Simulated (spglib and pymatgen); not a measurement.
```yaml
crystal:
  lattice:
    - [2.78457, -4.80965, 0.00000]
    - [2.78457, 4.80965, 0.00000]
    - [-1.88209, 0.00000, 5.47222]
  atoms:
    - { symbol: Na, position: [0.50000, 0.50000, 0.50000] }
    - { symbol: Na, position: [0.82865, 0.17135, 0.50000] }
    - { symbol: Na, position: [0.17135, 0.82865, 0.50000] }
    - { symbol: Mn, position: [0.33376, 0.66624, 0.00000] }
    - { symbol: Mn, position: [0.66624, 0.33376, 0.00000] }
    - { symbol: Sb, position: [0.00000, 0.00000, 0.00000] }
    - { symbol: O, position: [0.76422, 0.76422, 0.20555] }
    - { symbol: O, position: [0.23578, 0.23578, 0.79445] }
    - { symbol: O, position: [0.93081, 0.62457, 0.79082] }
    - { symbol: O, position: [0.37543, 0.06919, 0.20918] }
    - { symbol: O, position: [0.62457, 0.93081, 0.79082] }
    - { symbol: O, position: [0.06919, 0.37543, 0.20918] }
```

### Question
Give it as an XYZ file.

### Answer

```xyz
12
Lattice="2.7846 -4.8097 0.0000 2.7846 4.8097 0.0000 -1.8821 0.0000 5.4722" Properties=species:S:1:pos:R:3 pbc="T T T"
Na     1.8435     0.0000     2.7361
Na     1.8435    -3.1614     2.7361
Na     1.8435     3.1614     2.7361
Mn     2.7846     1.5991     0.0000
Mn     2.7846    -1.5991     0.0000
Sb     0.0000     0.0000     0.0000
O      3.8692     0.0000     1.1248
O     -0.1821     0.0000     4.3474
O      2.8427    -1.4729     4.3275
O      0.8444    -1.4729     1.1447
O      2.8427     1.4729     4.3275
O      0.8444     1.4729     1.1447
```

The structure is the DFT-relaxed one (GGA, GGA+U or r2SCAN) of Materials Project entry mp-985626. By spglib and pymatgen, symprec 0.01 Å.
